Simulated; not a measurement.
Checking a run of the unnamed code on Sb (R-3m, 2 atoms in the cell). The aim is a self-consistent single point with DFT, PBE, plane waves, PAW files.

Input as run:

Input for the unnamed code:
```yaml
crystal:
  lattice:
    - [2.130911, 1.230282, 3.748687]
    - [-2.130911, 1.230282, 3.748687]
    - [0.000000, -2.460564, 3.748687]
  atoms:
    - { symbol: Sb, position: [0.268260, 0.268260, 0.268260] }
    - { symbol: Sb, position: [0.731740, 0.731740, 0.731740] }
basis:
  ecutwfc: 65.0
kpoints:
  mp_grid: { grid: [9, 9, 9] }
hamiltonian:
  xc: pbe
  pseudopotentials: { paw: { folder: ./paw }, kind: paw }
scf:
  occupations: { method: methfessel_paxton, width: 0.136 }
output:
  forces: true
  eigenvalues: true
  stress: true
```

Output (repeated stretches shortened):

```
WARN basis.ecutwfc = 65 eV is below the records' recommended cutoff, and the density's cutoff is lower with it unless basis.ecutrho_ratio is high enough to …
WARN dft: RAYON_NUM_THREADS=1 ignored (pool sized by the plan → 1); use --threads N
Pseudopotentials: kind: paw
Pseudopotential: Sb, paw, valence charge 15
Crystal: 2 atoms, lattice volume = 58.966 Å³
Basis set: ecut = 65 eV, 65 PW (Γ), exchange–correlation on 24×24×24 points (8 copies of the dense FFT grid, shifted against one another)
Bands: 19, of which v1, the nominal top of the filled ones, is band 15 counted from 1 (14 counted from 0)
Symmetry: 12 space group operations
Space group: R-3m (ITA 166), of the structure as read, at distance tolerance 3.9e-5 Å
k-points: 85 of 729
Initial density: superposition of atomic densities (chi_scale 0.1, normalization cell)
Initial wavefunctions: pseudopotential atomic-orbital guess
Eigensolver: davidson
Functional: x = pbe(κ = 0.804, μ = 0.2195149727645171), c = pbe(β = 0.06672455060314922)
SCF iter   1: F=—  HF=-12320.462581 eV  |F-HF|=—  |Δ(HF+E_count)|=         —  Δρ=1.27e0  dr2=8.72e2  ethr=3.10e-3  ⟨swp⟩=1.1  Hψ=5992  notcnv=0
all-band conjugate gradients solve this SCF's bands
preconditioner: auto → LDOS
SCF iter   2: F=—  HF=-11913.781871 eV  |F-HF|=—  |Δ(HF+E_count)|=    4.07e2  S|Δr|=    0.00e0  Δρ=3.23e-1  dr2=6.24e1  ethr=3.10e-3  ⟨swp⟩=6.4  Hψ=9172  notcnv=0  defer=3
   [... lines left out ...]
SCF iter   7: F=—  HF=-11867.370670 eV  |F-HF|=—  |Δ(HF+E_count)|=   1.37e-2  S|Δr|=    0.00e0  Δρ=1.17e-4  dr2=8.28e-6  ethr=3.31e-7  ⟨swp⟩=2.0  Hψ=2898  notcnv=0  defer=13
SCF iter   8: F=—  HF=-11867.370670 eV  |F-HF|=—  |Δ(HF+E_count)|=   1.19e-8  S|Δr|=    0.00e0  Δρ=3.37e-5  dr2=9.32e-7  ethr=2.76e-8  ⟨swp⟩=1.7  Hψ=2117  notcnv=0  defer=13
SCF iter   9: F=-11867.370670 eV  HF=-11867.370670 eV  |F-HF|=6.57e-10  |Δ(HF+E_count)|=   1.57e-7  S|Δr|=    0.00e0  Δρ=3.96e-6  dr2=7.53e-9  ethr=3.33e-10  ⟨swp⟩=5.7  Hψ=8355  notcnv=0
SCF 1 converged in 9 iterations: F = -11867.370670 eV  dr2 = 7.53e-9
Stability not checked (fill_not_monotonic)
Free energy (F): -11867.370670 eV
Internal energy: -11867.369391 eV  (E = F + TS)
E sigma→0 (E₀):  -11867.370350 eV
Entropy (-TS):   -0.001279 eV (-0.639 meV/atom)
Fermi energy:    9.319816 eV
--- Forces (eV/Å), atoms counted from 1 ---
  atom   1  Sb     0.00000000     0.00000000     3.94653689
  atom   2  Sb     0.00000000    -0.00000000    -3.94653689
--- Stress (GPa, compression-positive) ---
     -111.203319      -0.000000       0.000000
       -0.000000    -111.203319       0.000000
        0.000000       0.000000    -149.482890
  P = ⅓ Tr σ = -123.9632 GPa (-1239.632 kbar)
  The stress holds the Pulay correction. Without it, at fixed plane waves, as pw.x and ABINIT print it: P = -1859.2995 GPa
```

Is anything amiss in this input, and did it matter?

The run is not sound. The fault is a basis or grid far too coarse for these potentials. The error of an incomplete plane-wave basis or grid does not cancel at such settings. To fix it, restore the cutoff that the potentials need and check convergence. The run converged in 9 iterations without an error; against the sound input the free energy rises by 551 eV/atom, the pressure goes from 5.04 to -124.0 GPa and the largest force goes from 0.532 to 3.947 eV/Å. At a fixed set of plane waves, without the program's Pulay estimate, the pressure is -1859.30 GPa against 5.02 GPa.

The sound input it was made from differs as follows (other fixes are possible):
```diff
-  ecutwfc: 65.0
+  ecutwfc: 420.0
```

With that input, the run converged in 7 iterations: free energy E − TS (on the zero of these files) -12969.0791 eV; Fermi level (on the code's own zero) 10.73 eV; pressure 5.04 GPa; largest force (vector length) 0.532 eV/Å (DFT, PBE, plane waves, PAW files).

On the sound input: the starting cell comes from a database of computed structures (which also holds hypothetical and non-ambient phases and stackings), without a prior relaxation at this level. Its lattice was rescaled by a random factor within 2.5 % of one. Spin-orbit coupling is off. With a pressure of about 5 GPa the cell is away from its equilibrium volume at this level. The unnamed code's pressure includes its estimate of the finite-basis (Pulay) stress.
